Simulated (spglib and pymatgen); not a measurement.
## TeHO₃: a form to analyse

TeHO3: orthorhombic, a = 11.9846 Å, b = 8.3279 Å, c = 4.8350 Å, α = 90.00°, β = 90.00°, γ = 90.00°.

### Question
Give the spacings of the planes (310) and (2 -1 2) and the angle between them.

### Answer
d(310) = 3.602 Å, d(2 -1 2) = 2.165 Å, angle between normals 77.7°; both lie in the zone [2 -6 -5].

### Question
Give the spacings of the planes (011) and (203) and the angle between them.

### Answer
d(011) = 4.181 Å, d(203) = 1.556 Å, angle between normals 33.4°; both lie in the zone [3 2 -2].

### Question
Give the spacings of the planes (012) and (213) and the angle between them.

### Answer
d(012) = 2.322 Å, d(213) = 1.530 Å, angle between normals 15.7°; both lie in the zone [1 4 -2].

Structure: Materials Project mp-625630, relaxed with DFT. Analysis: spglib and pymatgen, 0.01 Å.
